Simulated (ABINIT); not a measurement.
Band structure of KCl (P1, 2 atoms in the cell).

```yaml
crystal:
  lattice:
    - [0.00000, 3.14187, 3.14187]
    - [3.14187, 0.00000, 3.14187]
    - [3.14187, 3.14187, 0.00000]
  atoms:
    - { symbol: K, position: [0.99907, 0.99961, 0.99974] }
    - { symbol: Cl, position: [0.50093, 0.50039, 0.50026] }
```

Computed with PBE, norm-conserving pseudopotentials (PseudoDojo nc-sr-05 PBE standard) (plane waves; ABINIT).

Settings: pseudos = [K.upf, Cl.upf]; ecut = 1007 eV; occopt = 1; ngkpt = 5 5 5; nshiftk = 1; shiftk = 0 0 0; potentials = PseudoDojo nc-sr-05 PBE standard; kptopt = 1; nstep = 60; tolvrs1 = 1e-10; diemac = 12; ndtset = 2; getden2 = 1.

The starting cell comes from a database of computed structures (which also holds hypothetical and non-ambient phases and stackings), without a prior relaxation at this level. Its atoms were displaced at random from the sites of space group no. 225.

Question: Predict the gap along the standard path and the places of the band edges.

Answer: The gap along the path is 5.20 eV, direct at Γ to within 0.01 eV.

Levels in eV from the top of the valence band on the SCF mesh, bands 5 to 12:
```csv
point,5,6,7,8,9,10,11,12
Γ,-10.65,0.00,0.00,0.00,5.20,8.37,8.37,8.37
X,-10.70,-0.66,-0.22,-0.22,6.53,8.36,10.09,10.19
W,-10.56,-0.49,-0.47,-0.47,8.04,8.04,9.46,9.87
K,-10.59,-0.56,-0.55,-0.29,7.28,9.08,9.33,10.09
L,-10.40,-1.06,-0.33,-0.33,7.60,8.62,10.52,10.52
U,-10.59,-0.56,-0.55,-0.29,7.28,9.08,9.33,10.09
```
